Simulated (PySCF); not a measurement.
PySCF input for trifluoroiodomethane (CF₃I), SMILES FC(F)(F)I, TDDFT-ωB97X/def2-SVPD. Coordinates come from a PBE0-D3(BJ)/def2-SVP optimisation. The def2 effective core potentials stand for the cores of I; spin–orbit coupling is left out.

```python
import numpy as np
from pyscf import gto, scf, dft, tdscf

mol = gto.M(
    atom='''
    F     1.07275215   -0.61935374   -1.64327809
    C    -0.00000000    0.00000000   -1.19140843
    F     0.00000000    1.23870748   -1.64327809
    F    -1.07275216   -0.61935374   -1.64327809
    I     0.00000000   -0.00000000    0.97201809
    ''',
    basis='def2-SVPD',
    ecp={'I': 'def2-svp'},
    charge=0,
    spin=0,
    symmetry=True,
    max_memory=1600,
    verbose=4,
)
mf = dft.RKS(mol, xc='wb97x').density_fit(auxbasis='def2-universal-jkfit')
mf.grids.level = 3
mf.conv_tol = 1e-9
mf.max_cycle = 100
mf.kernel()
mf.grids = dft.Grids(mol).set(level=1).build(with_non0tab=True)  # coarser grid for the response kernel
td = tdscf.TDDFT(mf)
td.singlet = True
td.nstates = 10
td.conv_tol = 1e-4
td.kernel(x0=td.get_init_guess(mf, 15))
td.analyze()
tt = tdscf.TDA(mf)
tt.singlet = False
tt.nstates = 4
tt.conv_tol = 1e-4
tt.kernel(x0=tt.get_init_guess(mf, 9))
tt.analyze(verbose=3)
```

Log of the run:

```
PySCF version 2.14.0

[INPUT] verbose = 4
[INPUT] num. atoms = 5
[INPUT] num. electrons = 58
[INPUT] charge = 0
[INPUT] spin (= nelec alpha-beta = 2S) = 0
[INPUT] symmetry True subgroup None
[INPUT] Mole.unit = angstrom
[INPUT] Symbol           X                Y                Z      unit          X                Y                Z       unit  Magmom
[INPUT]  1 F      1.072752150000  -0.619353740000  -1.643278090000 AA    2.027207763038  -1.170408942825  -3.105345536598 Bohr   0.0
[INPUT]  2 C      0.000000000000   0.000000000000  -1.191408430000 AA    0.000000000000   0.000000000000  -2.251435635198 Bohr   0.0
[INPUT]  3 F      0.000000000000   1.238707480000  -1.643278090000 AA    0.000000000000   2.340817885650  -3.105345536598 Bohr   0.0
[INPUT]  4 F     -1.072752160000  -0.619353740000  -1.643278090000 AA   -2.027207781936  -1.170408942825  -3.105345536598 Bohr   0.0
[INPUT]  5 I      0.000000000000   0.000000000000   0.972018090000 AA    0.000000000000   0.000000000000   1.836847978223 Bohr   0.0

nuclear repulsion = 285.074383856783
point group symmetry = C3v, use subgroup Cs
symmetry origin: [-1.97762038e-09  0.00000000e+00 -5.27365446e-09]
symmetry axis x: [-3.10904220e-09  1.00000000e+00  2.99830239e-16]
symmetry axis y: [ 1.33494224e-09 -2.95679847e-16  1.00000000e+00]
symmetry axis z: [ 1.00000000e+00  3.10904220e-09 -1.33494224e-09]
num. orbitals of irrep A' = 77
num. orbitals of irrep A" = 47
number of shells = 48
number of NR pGTOs = 199
number of NR cGTOs = 124
basis = def2-SVPD
ecp = {'I': 'def2-svp'}


[settings echo left out]
init E= -604.032820546447
HOMO (A") = -0.828857752091729  LUMO (A') = -0.596644252276068  gap/eV = 6.31885
cycle= 1 E= -633.548870064652  delta_E= -29.5  |g|= 2.89  |ddm|= 9.08
HOMO (A') = -0.0633813811116148  LUMO (A') = 0.0289318661201188  gap/eV = 2.51197
cycle= 2 E= -633.658152515321  delta_E= -0.109  |g|= 2.55  |ddm|= 8.12
HOMO (A') = -0.350918751960807  LUMO (A') = 0.0291180507680942  gap/eV = 10.34133
cycle= 3 E= -634.962263908956  delta_E= -1.3  |g|= 0.595  |ddm|= 3.42
HOMO (A') = -0.381780251915885  LUMO (A') = -0.0322705281334876  gap/eV = 9.51064
cycle= 4 E= -635.054983975102  delta_E= -0.0927  |g|= 0.164  |ddm|= 0.774
HOMO (A') = -0.379615612821404  LUMO (A') = 0.00541600085490757  gap/eV = 10.47724
cycle= 5 E= -635.062337742848  delta_E= -0.00735  |g|= 0.0443  |ddm|= 0.245
HOMO (A') = -0.385838069252188  LUMO (A') = 0.00303721295286863  gap/eV = 10.58184
cycle= 6 E= -635.062828679853  delta_E= -0.000491  |g|= 0.0197  |ddm|= 0.0572
HOMO (A') = -0.387604524489817  LUMO (A') = 0.00308390511981216  gap/eV = 10.63117
cycle= 7 E= -635.062968281092  delta_E= -0.00014  |g|= 0.0048  |ddm|= 0.0352
HOMO (A') = -0.387498728350813  LUMO (A') = 0.00335130116175719  gap/eV = 10.63557
cycle= 8 E= -635.062985218624  delta_E= -1.69e-05  |g|= 0.000808  |ddm|= 0.0155
HOMO (A') = -0.387509303410454  LUMO (A') = 0.0033953276949461  gap/eV = 10.63706
cycle= 9 E= -635.062985828173  delta_E= -6.1e-07  |g|= 0.000201  |ddm|= 0.00338
HOMO (A') = -0.387558213080801  LUMO (A') = 0.00337128772933681  gap/eV = 10.63773
cycle= 10 E= -635.062985850442  delta_E= -2.23e-08  |g|= 4.43e-05  |ddm|= 0.000548
HOMO (A') = -0.387568809441412  LUMO (A') = 0.00336845609808378  gap/eV = 10.63794
cycle= 11 E= -635.06298585122  delta_E= -7.78e-10  |g|= 4.36e-06  |ddm|= 0.000114
HOMO (A') = -0.387567639435453  LUMO (A') = 0.0033697602457039  gap/eV = 10.63795
Extra cycle  E= -635.062985851231  delta_E= -1.05e-11  |g|= 2.39e-06  |ddm|= 1.84e-05
converged SCF energy = -635.062985851231
tot grids = 29112


******** <class 'pyscf.tdscf.rks.TDDFT'> for <class 'pyscf.df.df_jk.DFSymAdaptedRKS'> ********
nstates = 10 singlet
deg_eia_thresh = 1.000e-03
wfnsym = None
conv_tol = 0.0001
eigh lindep = 1e-12
eigh level_shift = 0
eigh max_cycle = 100


Excitation energies (eV)
[4.69560602 4.69566723 7.92726944 7.92734107 8.20752998 8.86390625
 8.86434362 8.97981018 9.18407691 9.22768533]

** Singlet excitation energies and oscillator strengths **
Excited State   1:   A'      4.69561 eV    264.04 nm  f=0.0002
      29 -> 30       -0.69692
Excited State   2:   A"      4.69567 eV    264.04 nm  f=0.0002
      28 -> 30        0.69692
Excited State   3:   A"      7.92727 eV    156.40 nm  f=0.1929
      28 -> 31       -0.63001
      28 -> 32       -0.27429
      28 -> 37        0.14052
Excited State   4:   A'      7.92734 eV    156.40 nm  f=0.1928
      29 -> 31       -0.63004
      29 -> 32       -0.27424
      29 -> 37        0.14051
Excited State   5:   A'      8.20753 eV    151.06 nm  f=0.2749
      27 -> 30       -0.62880
      28 -> 35        0.17642
      29 -> 36        0.17630
Excited State   6:   A"      8.86391 eV    139.88 nm  f=0.0001
      28 -> 34       -0.44024
      28 -> 36       -0.22135
      29 -> 33       -0.44044
      29 -> 35       -0.22149
Excited State   7:   A'      8.86434 eV    139.87 nm  f=0.0001
      28 -> 33       -0.44061
      28 -> 35       -0.22122
      29 -> 34        0.44036
      29 -> 36        0.22115
Excited State   8:   A"      8.97981 eV    138.07 nm  f=0.0000
      28 -> 34        0.39132
      28 -> 36        0.29016
      29 -> 33       -0.39110
      29 -> 35       -0.29009
Excited State   9:  ???      9.18408 eV    135.00 nm  f=0.1018
      28 -> 33       -0.48049
      28 -> 35       -0.11946
      29 -> 34       -0.48062
      29 -> 36       -0.11978
Excited State  10:   A"      9.22769 eV    134.36 nm  f=0.0140
      28 -> 31       -0.27744
      28 -> 32        0.61949
      28 -> 45        0.14024

** Transition electric dipole moments (AU) **
state          X           Y           Z        Dip. S.      Osc.
  1        -0.0000      0.0444      0.0000      0.0020      0.0002
  2        -0.0444      0.0000      0.0000      0.0020      0.0002
  3        -0.9966     -0.0000     -0.0000      0.9932      0.1929
  4         0.0000     -0.9964      0.0002      0.9928      0.1928
  5         0.0000     -0.0001     -1.1693      1.3672      0.2749
  6         0.0195     -0.0000     -0.0000      0.0004      0.0001
  7         0.0000      0.0195     -0.0002      0.0004      0.0001
  8        -0.0000     -0.0000     -0.0000      0.0000      0.0000
  9         0.0000     -0.0002     -0.6725      0.4522      0.1018
 10         0.2487      0.0000      0.0000      0.0619      0.0140

WARN: ECP detected. Skipping calculation of transition velocity and magnetic dipole moments, which have not yet been implemented.



******** <class 'pyscf.tdscf.rks.TDA'> for <class 'pyscf.df.df_jk.DFSymAdaptedRKS'> ********
nstates = 4 triplet
deg_eia_thresh = 1.000e-03
wfnsym = None
conv_tol = 0.0001
eigh lindep = 1e-12
eigh level_shift = 0
eigh max_cycle = 100


Excitation energies (eV)
[4.03044367 4.03050677 5.97937545 7.90281696]

** Triplet excitation energies and oscillator strengths **
Excited State   1:   A'      4.03044 eV    307.62 nm  f=0.0000
Excited State   2:   A"      4.03051 eV    307.61 nm  f=0.0000
Excited State   3:   A'      5.97938 eV    207.35 nm  f=0.0000
Excited State   4:   A'      7.90282 eV    156.89 nm  f=0.0000
```

The calculation finished and met its thresholds.
